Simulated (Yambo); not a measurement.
BSE-type run in Yambo on GaSb (wurtzite, space group P6_3mc, No. 186), at zero momentum.

Quantum ESPRESSO step (PBE, PseudoDojo standard norm-conserving files, scalar-relativistic):
```
&CONTROL
  calculation = 'nscf'
  pseudo_dir = './pseudo'
  outdir = './out'
/
&SYSTEM
  ibrav = 0
  nat = 4
  ntyp = 2
  ecutwfc = 80.0
  ecutrho = 320.0
  occupations = 'fixed'
  force_symmorphic = .true.
  nbnd = 74
/
&ELECTRONS
  conv_thr = 4e-09
  diago_full_acc = .true.
  diago_thr_init = 1e-08
/
ATOMIC_SPECIES
Ga 69.7230 Ga.upf
Sb 121.7600 Sb.upf
CELL_PARAMETERS angstrom
  4.309038187203   0.000000000000   0.000000000000
 -2.154519093602   3.731736535995   0.000000000000
  0.000000000000   0.000000000000   7.092081640000
ATOMIC_POSITIONS crystal
Ga   0.666666667000   0.333333333000   0.500380197700
Ga   0.333333333667   0.666666666333   0.000380197700
Sb   0.666666667000   0.333333333000   0.874519802300
Sb   0.333333333667   0.666666666333   0.374519802300
K_POINTS automatic
6 6 4 0 0 0
```

Yambo input:
```
rim_cut
optics
bse
bss
dipoles
em1s
RandQpts= 1000000
RandGvec= 1 Ry
FFTGvecs= 40 Ry
Chimod= "HARTREE"
BSKmod= "SEX"
BSEmod= "resonant"
BSSmod= "hs"
BSENGexx= 15 Ry
BSENGBlk= 4 Ry
% KfnQP_E
 0.696 | 1.0 | 1.0 |
%
% BSEQptR
 1 | 1 |
%
% BSEBands
 23 | 38 |
%
% BEnRange
 0.0 | 9.2 | eV
%
% BDmRange
 0.15 | 0.15 | eV
%
BEnSteps= 184
% BLongDir
 0.0 | 0.0 | 1.0 |
%
BSHayTrs= -0.02
BSSNEig= 24
WRbsWF
% BndsRnXs
 1 | 70 |
%
NGsBlkXs= 4 Ry
% LongDrXs
 1.0 | 1.0 | 1.0 |
%
```

From the report:

The dimension is k points × valence × conduction bands = 144 × 6 × 10 = 8640.
```
  [SLEPC] Approach                          : Krylov-Schur
  [SLEPC] Number of requested eigenvalues   :  24
  [SLEPC] Number of eigenvalues        [NEV]:  24
   [K] Dimension                                    :   8640
   [K] Bands                                        :   23   38
   [K] Exchange res                                 : yes
   [K] Correlation res                              : yes
   [K] W interaction is bare                        : no
   [K] RL vectors exchange                          :   737
   [K] RL vectors correlation                       :  111
   [W] Matrix size                                  :  111
   [W] Bands                                        :    1   70
   [W] Coulomb Cutoff                               : none
   [W] Hxc Kernel                                   : HARTREE
```

Bands and orbitals come from the standard potentials; the scissor and the G0W0 gaps come from a run at the same geometry on the stringent ones, which hold whole semicore shells in the valence.

Spin-orbit coupling is not included.

Geometry relaxed with PBEsol.

This is not the ordinary phase of the substance; no match was found in the copy of COD used, and its stability was not checked.
